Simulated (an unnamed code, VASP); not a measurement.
# GaSiCN (SiC/GaN (110)) in two plane-wave programs, part 2 of 2

Wanted: the spread between two codes on one cell, functional and k mesh. The structure shown is the end of the VASP relaxation below.

VASP 6.6.1 and the unnamed code.

So far: The starting structure; VASP: relaxation, LDA.

## (3) the unnamed code: single point, LDA

Level of this step: the unnamed code beside VASP: Kohn-Sham DFT, plane waves, LDA (unnamed code).

The unnamed code runs on its default PAW (the set named soft_2) files.

The same cell, functional (in two slightly different forms), mesh and smearing now go to the unnamed code, which takes its cutoff from its data sets.

input.yaml

```yaml
crystal:
  lattice:
    - [3.06284076, 0.0, 0.0]
    - [0.0, 4.33143859, 0.0]
    - [0.0, 0.0, 18.83255875]
  atoms:
    - { symbol: Si, position: [0.0, 0.99009261, 0.00034814] }
    - { symbol: Si, position: [0.5, 0.48123456, 0.08176795] }
    - { symbol: Si, position: [0.0, 0.98121498, 0.16214578] }
    - { symbol: Si, position: [0.5, 0.48121498, 0.24444272] }
    - { symbol: Si, position: [0.0, 0.98123456, 0.32482056] }
    - { symbol: Si, position: [0.5, 0.49009261, 0.40624036] }
    - { symbol: C, position: [0.5, 0.22809746, 0.00195971] }
    - { symbol: C, position: [0.0, 0.73068047, 0.08020384] }
    - { symbol: C, position: [0.5, 0.23121882, 0.16319789] }
    - { symbol: C, position: [0.0, 0.73121882, 0.24339061] }
    - { symbol: C, position: [0.5, 0.23068047, 0.32638467] }
    - { symbol: C, position: [0.0, 0.72809746, 0.4046288] }
    - { symbol: Ga, position: [0.0, 0.00163874, 0.48767745] }
    - { symbol: Ga, position: [0.5, 0.51515476, 0.57412993] }
    - { symbol: Ga, position: [0.0, 0.01501721, 0.66083743] }
    - { symbol: Ga, position: [0.5, 0.51501721, 0.74575108] }
    - { symbol: Ga, position: [0.0, 0.01515476, 0.83245857] }
    - { symbol: Ga, position: [0.5, 0.50163874, 0.91891106] }
    - { symbol: "N", position: [0.5, 0.27542287, 0.48708018] }
    - { symbol: "N", position: [0.0, 0.77539832, 0.57550375] }
    - { symbol: "N", position: [0.5, 0.27482921, 0.65985263] }
    - { symbol: "N", position: [0.0, 0.77482921, 0.74673588] }
    - { symbol: "N", position: [0.5, 0.27539832, 0.83108476] }
    - { symbol: "N", position: [0.0, 0.77542287, 0.91950833] }
hamiltonian:
  xc: lda
  pseudopotentials: { kind: paw }
kpoints:
  mp_grid: { grid: [7, 5, 1] }
scf:
  occupations: { method: gaussian, width: 0.05 }
  n_extra_bands: 10
output:
  forces: true
  eigenvalues: true
```

The run is started by

```console
> dft run input.yaml --threads 8 --pin off --max-ram 18432MiB --backend cpu --events-out ev --progress --plain --runs-dir out
```

Numbers of over 12 decimals in the logs are rounded to 6 here.

The log of the run:

```text
scf.n_extra_bands = 10 over 78 filled bands (N_el = 156.0): the run solves 88 bands
Engine: dft, aarch64-unknown-linux-gnu
Pseudopotentials: kind: paw
Pseudopotential: Si, paw, valence charge 4, recommended cutoff 420 eV (normal), Si.paw
Pseudopotential: C, paw, valence charge 4, recommended cutoff 420 eV (normal), C.paw
Pseudopotential: Ga, paw, valence charge 13, recommended cutoff 420 eV (normal), Ga.paw
Pseudopotential: N, paw, valence charge 5, recommended cutoff 420 eV (normal), N.paw
Functional definition: SPW92
  exchange = slater_x
  correlation = pw_c
Crystal: 24 atoms, lattice volume = 249.842 Å³
Basis set: ecut = 420 eV, 4867 PW (Γ)
Bands: 88, of which v1, the nominal top of the filled ones, is band 78 counted from 1 (77 counted from 0)
Symmetry: 4 space group operations
Space group: Pmn21 (ITA 31), of the structure as read, at distance tolerance 6.3e-5 Å
k-points: 12 of 35 (time reversal used)
Non-local potential: Si, projectors of the file, l = 0: 2, l = 1: 2, l = 2: 2
Non-local potential: C, projectors of the file, l = 0: 2, l = 1: 2, l = 2: 1
Non-local potential: Ga, projectors of the file, l = 0: 2, l = 1: 2, l = 2: 3, l = 3: 1
Non-local potential: N, projectors of the file, l = 0: 2, l = 1: 2, l = 2: 1
PAW form: soft (Blöchl's): semilocal exchange-correlation on the pseudo side does not see the compensation charge
PAW frozen core: Si, regenerated for the run's functional, and the local potential with it (the file was generated under x = pbe(κ = 0.804, μ = 0.219515), c = pbe(β = 0.066725))
PAW frozen core: C, regenerated for the run's functional, and the local potential with it (the file was generated under x = pbe(κ = 0.804, μ = 0.219515), c = pbe(β = 0.066725))
PAW frozen core: Ga, regenerated for the run's functional, and the local potential with it (the file was generated under x = pbe(κ = 0.804, μ = 0.219515), c = pbe(β = 0.066725))
PAW frozen core: N, regenerated for the run's functional, and the local potential with it (the file was generated under x = pbe(κ = 0.804, μ = 0.219515), c = pbe(β = 0.066725))
PAW one-centre angular grid: Si, 110 points (default); XC on 64 Gauss nodes
PAW one-centre angular grid: C, 110 points (default); XC on 64 Gauss nodes
PAW one-centre angular grid: Ga, 590 points (default); XC on 64 Gauss nodes
PAW one-centre angular grid: N, 110 points (default); XC on 64 Gauss nodes
Initial density: superposition of atomic densities (neutral atoms: chi_scale 0, normalization atom), corrected by the library's trained network
Initial wavefunctions: pseudopotential atomic-orbital guess
Functional: x = slater, c = lda
SCF iter   1: F=—  HF=-29605.781286 eV  |F-HF|=—  |Δ(HF+E_count)|=         —  Δρ=1.06e-2  dr2=2.71e-1  ethr=1.77e-3  ⟨swp⟩=6.3  Hψ=4714  notcnv=0  defer=1
preconditioner: auto → Resta (q_TF=auto, 2.522 Å⁻¹)  ε∞=5.5  [insulator: Δε(μ)=1.625 eV  Ē_g=13.817 eV  σ=0.050 eV  W_gap=1.00  n_scr=62 (ndim 8)  ℏωp=29.3 eV  f_vac=0.000  D(μ)=0.00/eV (n_scr^D=0)  ε∞_Penn≈5.5]
SCF iter   2: F=—  HF=-29605.705465 eV  |F-HF|=—  |Δ(HF+E_count)|=   7.58e-2  Δρ=3.64e-3  dr2=2.41e-2  ethr=1.74e-4  ⟨swp⟩=2.0  Hψ=1722  notcnv=0  defer=53
SCF iter   3: F=—  HF=-29605.698853 eV  |F-HF|=—  |Δ(HF+E_count)|=   6.61e-3  Δρ=1.45e-3  dr2=3.15e-3  ethr=1.54e-5  ⟨swp⟩=2.0  Hψ=1386  notcnv=0  defer=53
SCF iter   4: F=—  HF=-29605.697906 eV  |F-HF|=—  |Δ(HF+E_count)|=   9.48e-4  Δρ=2.63e-4  dr2=1.39e-4  ethr=2.02e-6  ⟨swp⟩=3.0  Hψ=2201  notcnv=0  defer=53
SCF iter   5: F=—  HF=-29605.697857 eV  |F-HF|=—  |Δ(HF+E_count)|=   4.87e-5  Δρ=9.12e-5  dr2=1.79e-5  ethr=8.92e-8  ⟨swp⟩=2.0  Hψ=1934  notcnv=0  defer=53
SCF iter   6: F=—  HF=-29605.697748 eV  |F-HF|=—  |Δ(HF+E_count)|=   1.08e-4  Δρ=4.32e-5  dr2=3.46e-6  ethr=1.15e-8  ⟨swp⟩=2.0  Hψ=1907  notcnv=0  defer=53
SCF iter   7: F=—  HF=-29605.697748 eV  |F-HF|=—  |Δ(HF+E_count)|=   1.03e-7  Δρ=9.53e-6  dr2=2.29e-7  ethr=2.22e-9  ⟨swp⟩=2.7  Hψ=1976  notcnv=0  defer=53
SCF iter   8: F=-29605.697748 eV  HF=-29605.697748 eV  |F-HF|=2.16e-8  |Δ(HF+E_count)|=   1.30e-8  Δρ=3.00e-6  dr2=2.44e-8  ethr=6.41e-11  ⟨swp⟩=10.3  Hψ=4268  notcnv=0
SCF 1 converged in 8 iterations: F = -29605.697748 eV  dr2 = 2.44e-8
  greatest PAW one-centre occupation: 0.996 electrons in one spin orbital (limit 2), on the Ga atom at site 13 (counted from 0), in its partial waves of l = 2
SCF converged after 8 iterations
Free energy (F): -29605.697748 eV
Harris-Foulkes:  -29605.697748 eV  (|F-HF|=2.16e-8)
Internal energy: -29605.697748 eV  (E = F + TS)
E sigma→0 (E₀):  -29605.697748 eV
Fermi energy:    11.098317 eV
--- Per-component energies (eV) ---
  E_band       = 151.725066
  E_kinetic    = 2318.375048
  E_local      = -28798.177855  (includes V_loc(G=0)·N_el)
  E_nonlocal   = 3189.516817
  E_hartree    = 13808.662105
  E_xc         = -1403.639196
  E_vxc        = -1472.068619  (∫ρ·V_xc dr)
  E_paw        = -15676.115269  (= ΣΔE_a)
  E_vpaw       = -2703.242529  (= ΣTr[D̂ρ^β])
  E_aug_tail   = 0.000017  (compensation charges beyond the density's cutoff)
  E_ewald      = -3056.053537
  E_core_change = 11.734123  (= ΣΔE_core)
  E_smearing   = -0.000000  (= −TS)
  E_closure    = 0.000000  (closes the sum)
  Σ components = -29605.697748   (vs F -29605.697748, Δ=0.00e0)
--- Forces (eV/Å), atoms counted from 1 ---
  atom   1  Si    -0.00000000     0.00403124    -0.03653551
  atom   2  Si     0.00000000    -0.00121253    -0.00509281
  atom   3  Si     0.00000000    -0.00470749     0.01191377
  atom   4  Si     0.00000000    -0.00470749    -0.01191377
  atom   5  Si     0.00000000    -0.00121253     0.00509281
  atom   6  Si    -0.00000000     0.00403124     0.03653551
  atom   7  C      0.00000000    -0.00425837    -0.02773419
  atom   8  C      0.00000000     0.00472514    -0.00294306
  atom   9  C      0.00000000     0.01056245    -0.00439221
  atom  10  C      0.00000000     0.01056245     0.00439221
  atom  11  C      0.00000000     0.00472514     0.00294306
  atom  12  C      0.00000000    -0.00425837     0.02773419
  atom  13  Ga    -0.00000000     0.00958325     0.02405021
  atom  14  Ga    -0.00000000     0.00842482     0.02801325
  atom  15  Ga    -0.00000000     0.03077721     0.00374145
  atom  16  Ga    -0.00000000     0.03077721    -0.00374145
  atom  17  Ga    -0.00000000     0.00842482    -0.02801325
  atom  18  Ga    -0.00000000     0.00958325    -0.02405021
  atom  19  N      0.00000000    -0.02251773     0.03410587
  atom  20  N      0.00000000    -0.02689793     0.00752986
  atom  21  N      0.00000000    -0.00850584    -0.00446360
  atom  22  N      0.00000000    -0.00850584     0.00446360
  atom  23  N      0.00000000    -0.02689793    -0.00752986
  atom  24  N      0.00000000    -0.02251773    -0.03410587
  max |Σ_I F_I| component: 8.42e-6 eV/Å
--- Band table (eV; the first three rows and the last of 12) ---
  k-point 0: bands = [... 74 lower, 9.8107, 10.0850, 10.0892, 10.2411, 11.9555, 12.5875, 13.0817, 13.3480, ... 6 higher]
  k-point 1: bands = [... 74 lower, 9.7033, 9.7714, 9.8102, 9.9025, 12.3916, 13.1848, 13.4825, 13.7303, ... 6 higher]
  k-point 2: bands = [... 74 lower, 9.1718, 9.2212, 9.3153, 9.4097, 13.6134, 14.2278, 14.4820, 14.5853, ... 6 higher]
  k-point 11: bands = [... 74 lower, 8.6395, 8.8581, 9.0748, 9.1480, 14.6719, 14.7770, 14.7937, 14.9598, ... 6 higher]
```

Wall time 8 s (8 threads of Arm Neoverse N1, shared host); peak memory 1.1 GiB; 59 s of CPU time.

## (4) Side by side

Known differences besides the potentials themselves: the two LDA forms differ slightly; the cutoff is 420 eV in the unnamed code and 520 eV in VASP (PREC = Normal, projectors in real space); VASP's log shows a relativistic correction to its local exchange, the unnamed code's none. Total energies have different zeros and are not compared.

Compared:

```csv
quantity,unnamed code,VASP,difference
gap on the k mesh (eV),1.714,1.702,+0.012
```

At this near-relaxed geometry the largest component of a force difference is 27 meV/Å. A gap on the mesh is an upper bound, since the band edges may lie between its points. VASP's last cycles still show a density residual of 3e-03, so its state may not be settled.

## (5) Summary of results

```yaml
difference_in_gap_on_the_k_mesh_single_point_lda: 0.012 eV
r_m_s_force_difference_single_point_lda: 10 meV/Å
```

**Reading.** The r.m.s. force difference is 10 meV/Å (single point, LDA), within the 12 meV/Å picked in this series as the mark of a large difference. How closely two codes agree says nothing of how well the functional describes the real material.

[Lines on the potential files, build, host, timing and source positions are cut from VASP's logs without a mark.]

[Logs are printed without paths, hosts, clocks, repeated set-up lines and the standing remarks that a program may print on its own settings, such as how far it seeks lower states.]

[Hosts, paths, dates, database ids (printed as entryN), source tags and the programs' standing remarks are cut or masked in the printed files.]
